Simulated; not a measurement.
HfGe structure problem

An unreduced description of a crystal follows.

```
HfGe
1.0
    0.00000     0.00000     3.89426
   -1.87843    -5.04849     0.00000
    3.75686     0.00000     0.00000
Ge Hf
2 2
Direct
  0.32201   0.43685   0.13468
  0.82201   0.07839   0.95545
  0.32201   0.97224   0.40238
  0.82201   0.54299   0.68775
```

Q: Reduce this cell to its standard setting and name the space group.

A: Orthorhombic, point group mmm, Pearson symbol oS8; the primitive cell holds 4 atoms. Sites, in one of the equivalent choices of origin:

Space group Cmcm (No. 63); a = 3.7569 Å, b = 10.0970 Å, c = 3.8943 Å, α = β = γ = 90.00°

```csv
atom,site,symmetry,x,y,z
Ge,4c,m2m,0.0000,0.5896,0.2500
Hf,4c,m2m,0.0000,0.1427,0.7500
```

Cell and atoms are relaxed ones (PBE, not spin-polarised, no dispersion term). These elements were put into this structure type; it need not be a real phase. Worked out with spglib and pymatgen to 0.01 Å.
